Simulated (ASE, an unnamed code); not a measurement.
A thermal frame of MgSe (rock salt), cell Mg32Se32, with the crystal as the starting point [in the CHGNet run: it stayed crystalline; mean temperature 310 K (target 300 K); density 4.03 g/cm³, volume +5 % from the start crystal's], from MD with the machine-learned potential CHGNet 0.3.0 in ASE at 300 K. DFT level: PBE, large-core Se (plane waves, PAW; the unnamed code).

```json
{
 "plane_wave_cutoff": "420 eV",
 "k-points": "Γ only",
 "Fermi-Dirac width": "0.026 eV",
 "spin": "not polarised; no spin-orbit coupling"
}
```

A check of the k-sampling: on the last frame of the same run a denser mesh moved the PBE, large-core Se forces by 0.029 eV/Å rms, the static pressure by -0.34 GPa and the free energy by -30 meV/atom. Warnings of the run: datasets by core. CHGNet's forces on these frames are only 0.78 times the DFT ones, so the atoms are displaced more than DFT's own dynamics would at this temperature.

```
CELL_PARAMETERS angstrom
     11.08248     0.00000     0.00000
      0.00000    11.08248     0.00000
      0.00000     0.00000    11.08248
ATOMIC_POSITIONS crystal
  Mg 0.98704 0.00988 0.99265
  Se 0.23766 0.01543 0.00125
  Mg 0.99072 0.25662 0.22683
  Se 0.24164 0.27421 0.24668
  Mg 0.22559 0.00477 0.23622
  Se 0.98926 0.99377 0.23226
  Mg 0.22604 0.25810 0.00293
  Se 0.98795 0.25960 0.98929
  Mg 0.98024 0.00397 0.47432
  Se 0.23768 0.99737 0.49072
  Mg 0.97266 0.25270 0.74115
  Se 0.23192 0.25906 0.74029
  Mg 0.23904 0.01530 0.73705
  Se 0.96912 0.01444 0.75280
  Mg 0.23094 0.23218 0.49027
  Se 0.98659 0.24406 0.47748
  Mg 0.97536 0.50426 0.99101
  Se 0.22428 0.50675 0.99741
  Mg 0.98585 0.74536 0.24874
  Se 0.22964 0.76028 0.24753
  Mg 0.23678 0.50006 0.24709
  Se 0.99698 0.51490 0.25588
  Mg 0.23676 0.75815 0.99558
  Se 0.98730 0.75056 0.99070
  Mg 0.98249 0.49541 0.50160
  Se 0.23867 0.51838 0.49408
  Mg 0.99472 0.76505 0.75930
  Se 0.23075 0.77617 0.75285
  Mg 0.24578 0.51289 0.74926
  Se 0.98596 0.49685 0.74931
  Mg 0.23322 0.76361 0.48265
  Se 0.99802 0.75108 0.50534
  Mg 0.47962 0.99780 0.99598
  Se 0.71780 0.00599 0.99069
  Mg 0.47067 0.25412 0.26178
  Se 0.72910 0.25394 0.24730
  Mg 0.74914 0.00329 0.22568
  Se 0.49196 0.00528 0.25101
  Mg 0.74943 0.24401 0.99644
  Se 0.47801 0.24381 0.99244
  Mg 0.49944 0.98604 0.47887
  Se 0.74286 0.99919 0.48082
  Mg 0.46692 0.26127 0.76008
  Se 0.71481 0.26706 0.73469
  Mg 0.71802 0.99465 0.72062
  Se 0.48804 0.01270 0.73350
  Mg 0.73660 0.27137 0.49381
  Se 0.48665 0.26320 0.49320
  Mg 0.46875 0.49648 0.98194
  Se 0.73568 0.49122 0.99324
  Mg 0.46956 0.75149 0.22478
  Se 0.73943 0.75954 0.23264
  Mg 0.72445 0.51316 0.24045
  Se 0.48394 0.51180 0.22517
  Mg 0.73887 0.74289 0.98931
  Se 0.47124 0.73698 0.99084
  Mg 0.46602 0.49510 0.48125
  Se 0.72979 0.50746 0.48477
  Mg 0.50445 0.76516 0.74929
  Se 0.73816 0.73863 0.73549
  Mg 0.74841 0.50873 0.75436
  Se 0.47320 0.51713 0.73787
  Mg 0.75337 0.72864 0.48251
  Se 0.48804 0.75582 0.48734
```

Forces from the machine-learned potential CHGNet 0.3.0 on some atoms (eV/Å):

```
atom              Fx Fy Fz
----  --------------------
Mg3     -0.237 0.034 0.447
Mg7     0.411 0.085 -0.212
Se8    -0.187 -0.202 0.164
Se16    -0.057 0.395 0.222
Mg19   -0.118 0.385 -0.013
Se20   0.125 -0.073 -0.476
Se28   0.321 -0.354 -0.218
Mg31    0.385 -0.347 0.347
Mg33  -0.032 -0.125 -0.057
Se40    -0.001 0.457 0.358
Se42   -0.020 -0.008 0.171
Se46   -0.194 -0.368 0.070
Mg49    0.173 -0.262 0.017
Se54    0.013 -0.357 0.462
Se60     0.184 0.789 0.300
Mg61  -0.325 -0.389 -0.274
```

Task: Give the DFT forces on the same atoms (eV/Å), the Kohn-Sham gap at the supercell's Γ point.

Result: 
```csv
atom,Fx Fy Fz
Mg3,-0.376 0.225 0.620
Mg7,0.647 0.094 -0.316
Se8,-0.148 -0.309 0.279
Se16,0.028 0.325 0.260
Mg19,-0.063 0.211 -0.081
Se20,0.098 0.003 -0.648
Se28,0.234 -0.251 -0.101
Mg31,0.483 -0.534 0.491
Mg33,0.030 0.214 0.074
Se40,0.016 0.466 0.291
Se42,-0.013 -0.097 0.245
Se46,-0.205 -0.418 0.059
Mg49,0.163 -0.351 0.015
Se54,-0.059 -0.272 0.413
Se60,0.185 0.739 0.401
Mg61,-0.433 -0.581 -0.262
```
- Kohn-Sham gap at the supercell's Γ point = 1.67 eV
